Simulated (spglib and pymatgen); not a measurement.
Simulated powder pattern, Cu Kα1, λ = 1.54056 Å (kinematic, ideal powder, no thermal factors, no anomalous dispersion; the 14 strongest lines at most, above 1 %, up to 2θ = 90°):

| 2θ (°) | I/Imax (%) |
|---|---|
| 24.45 | 43 |
| 30.23 | 100 |
| 39.39 | 24 |
| 46.79 | 29 |
| 46.91 | 44 |
| 50.12 | 8.9 |
| 56.92 | 12 |
| 62.86 | 11 |
| 65.54 | 10 |
| 65.81 | 20 |
| 70.98 | 7.9 |
| 76.68 | 13 |
| 79.22 | 9.0 |
| 89.89 | 4.4 |

Q: Which structure gives this pattern?
A) ZnRh3, I4/mmm (No. 139), a = b = 3.7963 Å, c = 7.5764 Å, α = β = γ = 90.00°
B) Be3Rh, I4/mmm (No. 139), a = b = 3.2327 Å, c = 7.2747 Å, α = β = γ = 90.00°
C) NbRh3, P6₃/mmc (No. 194), a = b = 5.5236 Å, c = 4.4194 Å, α = β = 90.00°, γ = 120.00°
D) Ti2Be17, P6₃/mmc (No. 194), a = b = 7.3438 Å, c = 7.1700 Å, α = β = 90.00°, γ = 120.00°

A: B, Be3Rh, I4/mmm (No. 139), a = b = 3.2327 Å, c = 7.2747 Å, α = β = γ = 90.00°

Other candidates: NbRh3, DFT-relaxed, Materials Project mp-1186230; Ti2Be17, DFT-relaxed, Materials Project mp-1201649; ZnRh3, DFT-relaxed, Materials Project mp-971779.

Structure: Materials Project mp-1183411, relaxed with DFT. By spglib and pymatgen, symprec 0.01 Å.
